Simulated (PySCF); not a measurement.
Gas-phase reaction: GeSe + 4 HF ⇌ H2Se + F2 + GeH2F2

Energies from PySCF, thermal terms from the rigid-rotor harmonic-oscillator model, ideal gas at 1 bar. † marks an energy on the PBE0/def2-TZVP geometry and frequencies; other levels use their own. MP2 freezes the core. All species are closed-shell singlets. Ge, Se: all electrons, no relativistic terms. GeH2F2: computed as isolated molecules; such fragments, hydroxides, amides, oligomers or adducts are transient or little studied in the gas. MP2 isn't extrapolated to the basis-set limit; its ΔH°(298 K) is 382.3 kJ in def2-SVP and 434.4 kJ in def2-TZVPP. The harmonic model lacks anharmonicity and excited electronic states, which grow with temperature; levels with a mode under 35 cm⁻¹ are left out.

ΔH° and ΔS° at 298 K: M06-2X/def2-TZVP† 370 kJ, -244 J/K; MP2/def2-TZVPP† 434 kJ, -244 J/K; PBE/def2-TZVP† 360 kJ, -244 J/K; PBE0/def2-TZVP 373 kJ, -244 J/K; ωB97M-V/def2-TZVP† 361 kJ, -244 J/K.

Q: With the heat capacities included, give log10 K (1 bar) at 600, 1200, 1600, 1800, 2500 K from M06-2X/def2-TZVP†, MP2/def2-TZVPP†, PBE/def2-TZVP†, PBE0/def2-TZVP, ωB97M-V/def2-TZVP†.

A: 
| T (K) | M06-2X/def2-TZVP† | MP2/def2-TZVPP† | PBE/def2-TZVP† | PBE0/def2-TZVP | ωB97M-V/def2-TZVP† |
|---|---|---|---|---|---|
| 600 | -45.1 | -50.7 | -44.2 | -45.4 | -44.3 |
| 1200 | -29.0 | -31.8 | -28.6 | -29.1 | -28.6 |
| 1600 | -24.8 | -26.9 | -24.5 | -25.0 | -24.5 |
| 1800 | -23.4 | -25.3 | -23.1 | -23.5 | -23.2 |
| 2500 | -20.2 | -21.5 | -20.0 | -20.3 | -20.0 |
